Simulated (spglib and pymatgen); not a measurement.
BaTi(BO3)2: one structure

BaTi(BO3)2: trigonal, a = 5.0743 Å, b = 5.0743 Å, c = 16.8183 Å, α = 90.00°, β = 90.00°, γ = 120.00°.

Problem. Compute d for (-1 3 2) and (1 3 -2) and their interplanar angle.

Solution. d(-1 3 2) = 1.629 Å, d(1 3 -2) = 1.206 Å, angle between normals 38.1°; both lie in the zone [-2 0 -1].

Problem. Compute d for (-1 1 1) and (-2 3 -1) and their interplanar angle.

Solution. d(-1 1 1) = 4.252 Å, d(-2 3 -1) = 1.653 Å, angle between normals 27.8°; both lie in the zone [-4 -3 -1].

Problem. Compute d for (311) and (-1 0 2) and their interplanar angle.

Solution. d(311) = 1.216 Å, d(-1 0 2) = 3.895 Å, angle between normals 145.5°; both lie in the zone [2 -7 1].

Coordinates from mp-11659 of the Materials Project (computed, not measured). (spglib and pymatgen; tolerance 0.01 Å.)
